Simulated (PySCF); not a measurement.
Gas-phase reaction: 2 CH₃SiHCl₂ ⇌ 2 SiH₄ + C₂Cl₄

Computed with PySCF and rigid-rotor harmonic-oscillator thermochemistry at 1 bar. † marks an energy on the PBE0/def2-TZVP geometry and frequencies; other levels use their own. MP2 and CCSD(T) freeze the core. All species are closed-shell singlets. MP2 isn't extrapolated to the basis-set limit; its ΔH°(298 K) is 786.2 kJ in def2-SVP and 829.3 kJ in def2-TZVPP. CCSD(T) isn't extrapolated to the basis-set limit; its ΔH°(298 K) is 759.8 kJ in def2-SVP and 808.1 kJ in def2-TZVPP. The harmonic model lacks anharmonicity and excited electronic states, which grow with temperature; levels with a mode under 35 cm⁻¹ are left out. Internal rotation in CH₃SiHCl₂ is treated as a harmonic vibration of one conformer, which makes the entropy rough. Soft modes under 120 cm⁻¹ make the harmonic entropy rough for C₂Cl₄.

```
level                ΔE electronic, kJ  ΔH°(298 K), kJ  ΔS°(298 K), J/K  ΔG°(800 K), kJ
-------------------  -----------------  --------------  ---------------  --------------
BLYP/def2-TZVP†                    795             746               91             674
CCSD(T)/def2-TZVPP†                857             808               91             736
MP2/def2-TZVPP†                    879             829               91             757
PBE/def2-SVP                       799             750               91             677
PBE0/def2-SVP†                     851             801               91             729
ωB97X-V/def2-TZVP†                 866             817               91             745
```
ΔH° is lowest at BLYP/def2-TZVP† and highest at MP2/def2-TZVPP†. No reference value is set beside these.
